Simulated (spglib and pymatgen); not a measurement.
## Ba2CePbO6 structure problem

```yaml
crystal:
  lattice:
    - [3.12165, 1.80228, 5.05884]
    - [-3.12165, 1.80228, 5.05884]
    - [0.00000, -3.60457, 5.05884]
  atoms:
    - { symbol: Ba, position: [0.24987, 0.24987, 0.24987] }
    - { symbol: Ba, position: [0.75013, 0.75013, 0.75013] }
    - { symbol: Ce, position: [0.50000, 0.50000, 0.50000] }
    - { symbol: Pb, position: [0.00000, 0.00000, 0.00000] }
    - { symbol: O, position: [0.24836, 0.80089, 0.70195] }
    - { symbol: O, position: [0.75164, 0.19911, 0.29805] }
    - { symbol: O, position: [0.70195, 0.24836, 0.80089] }
    - { symbol: O, position: [0.29805, 0.75164, 0.19911] }
    - { symbol: O, position: [0.80089, 0.70195, 0.24836] }
    - { symbol: O, position: [0.19911, 0.29805, 0.75164] }
```

Question: Convert this structure to an XYZ file.

Answer: 
```xyz
10
Lattice="3.1216 1.8023 5.0588 -3.1216 1.8023 5.0588 0.0000 -3.6046 5.0588" Properties=species:S:1:pos:R:3 pbc="T T T"
Ba     0.0000     0.0000     3.7922
Ba     0.0000     0.0000    11.3843
Ce     0.0000     0.0000     7.5883
Pb     3.1216     1.8023     5.0588
O     -1.7248    -0.6392     8.8590
O      1.7248     0.6392     6.3175
O      1.4159    -1.1741     8.8590
O     -1.4159     1.1741     6.3175
O      0.3088     1.8133     8.8590
O     -0.3088    -1.8133     6.3175
```

Coordinates from mp-1228392 of the Materials Project (computed, not measured). Analysis: spglib and pymatgen, 0.01 Å.
